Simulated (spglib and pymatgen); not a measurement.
Simulated powder pattern, Cu Kα1, λ = 1.54056 Å (kinematic, ideal powder, no thermal factors, no anomalous dispersion; the 14 strongest lines at most, above 1 %, up to 2θ = 90°):

| 2θ (°) | I/Imax (%) |
|---|---|
| 29.75 | 39 |
| 32.99 | 24 |
| 33.97 | 26 |
| 35.76 | 37 |
| 41.94 | 100 |
| 42.29 | 27 |
| 42.33 | 93 |
| 43.06 | 81 |
| 43.99 | 89 |
| 44.07 | 82 |
| 44.10 | 80 |
| 45.57 | 26 |
| 48.10 | 28 |
| 49.05 | 23 |

Pick the candidate that matches the pattern.
A. Hf3Ni7, P-1 (No. 2), a = 6.5039 Å, b = 6.5726 Å, c = 7.6144 Å, α = 102.78°, β = 104.58°, γ = 112.62°
B. HfO2, Fm-3m (No. 225), a = b = c = 5.0322 Å, α = β = γ = 90.00°
C. HfO2, Pbca (No. 61), a = 5.0377 Å, b = 9.9722 Å, c = 5.2024 Å, α = β = γ = 90.00°
D. SiNi, P2₁3 (No. 198), a = b = c = 4.5037 Å, α = β = γ = 90.00°

A, Hf3Ni7, P-1 (No. 2), a = 6.5039 Å, b = 6.5726 Å, c = 7.6144 Å, α = 102.78°, β = 104.58°, γ = 112.62°

Other candidates: HfO2, DFT-relaxed, Materials Project mp-1858; SiNi, DFT-relaxed, Materials Project mp-1095177; HfO2, DFT-relaxed, Materials Project mp-550893.

Coordinates from mp-27166 of the Materials Project (computed, not measured). By spglib and pymatgen, symprec 0.01 Å.
